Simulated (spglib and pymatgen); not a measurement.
# Tb₃FeB₇ structure problem

Space group Cmcm (No. 63); a = 3.422 Å, b = 15.777 Å, c = 9.337 Å, α = β = γ = 90.00°

| atom | site | symmetry | x | y | z |
|---|---|---|---|---|---|
| Tb | 8f | m.. | 0.0000 | 0.1045 | 0.5605 |
| Tb | 4c | m2m | 0.0000 | 0.2429 | 0.2500 |
| Fe | 4c | m2m | 0.0000 | 0.0549 | 0.2500 |
| B | 4c | m2m | 0.0000 | 0.4613 | 0.2500 |
| B | 8f | m.. | 0.0000 | 0.7272 | 0.0323 |
| B | 8f | m.. | 0.0000 | 0.6299 | 0.1537 |
| B | 8f | m.. | 0.0000 | 0.5225 | 0.1003 |

Question: Which reflections appear in the electron diffraction pattern down [211]?

Answer: one of each Friedel pair, out to 0.75 1/Å (kinematic intensities, thin crystal, no double diffraction; above 0.5 % of the strongest):

```csv
hkl,g (1/Å),d (Å),I (%)
0 2 -2,0.249,4.018,7.8
1 -1 -1,0.318,3.148,3.5
1 -3 1,0.365,2.742,32
1 1 -3,0.439,2.278,100
0 4 -4,0.498,2.009,20
1 -5 3,0.538,1.860,29
2 -2 -2,0.635,1.574,3.0
2 -4 0,0.637,1.570,0.8
1 3 -5,0.639,1.565,22
2 0 -4,0.725,1.380,13
0 6 -6,0.747,1.339,20
1 -7 5,0.754,1.326,10
```

The structure is the DFT-relaxed one (GGA, GGA+U or r2SCAN) of Materials Project entry mp-972235. (spglib and pymatgen; tolerance 0.01 Å.)
